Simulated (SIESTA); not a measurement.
A self-consistent single point of K3Rh (P1, 4 atoms in the cell) with SIESTA.

Method: SIESTA 5.4.2 with GGA PBE, numerical atomic orbitals DZP, PseudoDojo PBE standard norm-conserving potentials (rewritten from UPF to PSML).

The change in words: lattice scaled by 1.015; MeshCutoff: 350 Ry → 210 Ry. Reference geometry:
```yaml
crystal:
  lattice:
    - [5.22981, 0.00000, 0.00000]
    - [0.00000, 5.22981, 0.00000]
    - [0.00000, 0.00000, 5.22981]
  atoms:
    - { symbol: K, position: [0.99697, 0.50234, 0.50592] }
    - { symbol: K, position: [0.50018, 0.49621, 0.00068] }
    - { symbol: K, position: [0.50783, 0.99220, 0.49518] }
    - { symbol: Rh, position: [0.99502, 0.00925, 0.99822] }
```

Reference input (self-consistent single point, DFT, GGA PBE, numerical atomic orbitals DZP, PseudoDojo PBE standard norm-conserving potentials (rewritten from UPF to PSML)): XC.functional = GGA; XC.authors = PBE; potentials = PseudoDojo PBE standard; PAO.BasisSize = DZP; PAO.EnergyShift = 0.01 Ry; MeshCutoff = 350 Ry; kgrid.MonkhorstPack = 5 5 5; OccupationFunction = FD; ElectronicTemperature = 0.05 eV; MaxSCFIterations = 150; SCF.Mixer.Method = Pulay; SCF.Mixer.Weight = 0.1. This run's input differs from it in these lines:

```diff
@@ -9,3 +9,3 @@
 %endblock ChemicalSpeciesLabel
-LatticeConstant              5.229813 Ang
+LatticeConstant              5.308260 Ang
 %block LatticeVectors
@@ -17,6 +17,6 @@
 %block AtomicCoordinatesAndAtomicSpecies
-    -0.015872482    2.627144262    2.645846074  1
-     2.615868786    2.595101198    0.003566732  1
-     2.655840246   -0.040797771    2.589704031  1
-    -0.026023549    0.048360081   -0.009303837  2
+    -0.016110569    2.666551328    2.685533666  1
+     2.655106720    2.634027619    0.003620233  1
+     2.695677751   -0.041409736    2.628549495  1
+    -0.026413902    0.049085480   -0.009443395  2
 %endblock AtomicCoordinatesAndAtomicSpecies
@@ -27,3 +27,3 @@
 PAO.EnergyShift              0.01 Ry
-MeshCutoff                   350 Ry
+MeshCutoff                   210 Ry
 %block kgrid.MonkhorstPack
```

Output, abridged:

```
        iscf     Eharris(eV)        E_KS(eV)     FreeEng(eV)     dDmax    Ef(eV) dHmax(eV)
   scf:    1    -5613.674146    -5631.815577    -5631.880615  0.789262 -2.855412 15.489579
   scf:    2    -5633.467463    -5637.091848    -5637.115148  0.282767 -3.675288  3.393294
   scf:    3    -5637.958679    -5637.731689    -5637.767838  0.082036 -3.469592  2.174998
   scf:    4    -5637.710414    -5637.918921    -5637.966072  0.408147 -3.283004  2.706935
   scf:    5    -5638.048515    -5638.122520    -5638.161946  0.038423 -3.449489  0.556054
   scf:    6    -5638.069396    -5638.099556    -5638.137465  0.005538 -3.494206  1.098447
   scf:    7    -5638.139424    -5638.130563    -5638.170869  0.012652 -3.461694  0.168958
   scf:    8    -5638.131156    -5638.130914    -5638.171396  0.001043 -3.460868  0.108191
   scf:    9    -5638.131062    -5638.131000    -5638.171568  0.000473 -3.459250  0.077670
   scf:   10    -5638.130764    -5638.130967    -5638.171757  0.001295 -3.457221  0.000796
mix: Pulay -- inversion failed, > SVD [rank/size] 5 / 7
   scf:   11    -5638.130963    -5638.130965    -5638.171757  0.000035 -3.457226  0.000563
SCF Convergence by DM+H criterion
max |DM_out - DM_in|         :     0.0000345128
max |H_out - H_in|      (eV) :     0.0005634082
SCF cycle converged after 11 iterations

Using DM_out to compute the final energy and forces

siesta: E_KS(eV) =            -5638.1310

siesta: E_KS - E_eggbox =     -5638.1310

siesta: Atomic forces (eV/Ang):
     1    0.056101   -0.016889   -0.029104
     2   -0.035230    0.009592   -0.003184
     3   -0.069094    0.074615    0.018132
     4    0.045286   -0.066149    0.013386
   Tot   -0.002937    0.001169   -0.000770
   Max    0.074615
   Res    0.043683    sqrt( Sum f_i^2 / 3N )
   Max    0.074615    constrained

Stress tensor Voigt[x,y,z,yz,xz,xy] (kbar):      -13.25      -13.20      -13.21        0.04        0.02        0.10
(Free)E + p*V (eV/cell)    -5636.9376
   [... lines left out ...]
siesta: FreeEng =     -5638.171757
   [... lines left out ...]
siesta:    -0.008270    0.000063    0.000015
siesta:     0.000063   -0.008236    0.000025
siesta:     0.000015    0.000025   -0.008246

siesta: Cell volume =        149.574156 Ang**3

siesta: Pressure (static):
siesta:                Solid            Molecule  Units
siesta:           0.00008986          0.00009800  Ry/Bohr**3
siesta:           0.00825091          0.00899807  eV/Ang**3
siesta:          13.21940929         14.41650187  kBar
```

The run converged in 11 iterations. Against the reference run the free energy goes down by 19.0 meV/atom, the pressure goes from 2.34 to 1.32 GPa and the largest force goes from 0.111 to 0.103 eV/Å.

The starting cell was generated: these elements placed on a structure prototype, without a prior relaxation; it need not be a known phase or ordering of this composition. Its atoms were displaced at random. For this run, on top of that: lattice scaled by 1.015. Spin polarisation is off. Values carry the incompleteness of an atom-centred basis.
